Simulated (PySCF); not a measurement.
Gas-phase reaction: Si₃O₃ + 3 CH₃C(CH₃)₂CH₃ = 3 (CH₃)₃SiOH + 3 C₂H₂ (acetylene)

Method: PySCF energies plus ideal-gas RRHO corrections (1 bar). † marks an energy on the PBE0/def2-TZVP geometry and frequencies. All species are closed-shell singlets. Si₃O₃: computed as isolated molecules; such fragments, hydroxides, amides, oligomers or adducts are transient or little studied in the gas.

PBE/def2-TZVP† gives ΔH°(298 K) = 509 kJ.

Q: What do ωB97X-V/def2-TZVP†, LDA/def2-TZVP†, PBE0/def2-SVP† give?

A: ωB97X-V/def2-TZVP†: 545 kJ; LDA/def2-TZVP†: 689 kJ; PBE0/def2-SVP†: 620 kJ. For scale, ΔH°(298 K) is 509 kJ at this level, 536 kJ at ωB97M-V/def2-TZVP†, and runs from 417 to 1054 kJ over the 18 levels computed.
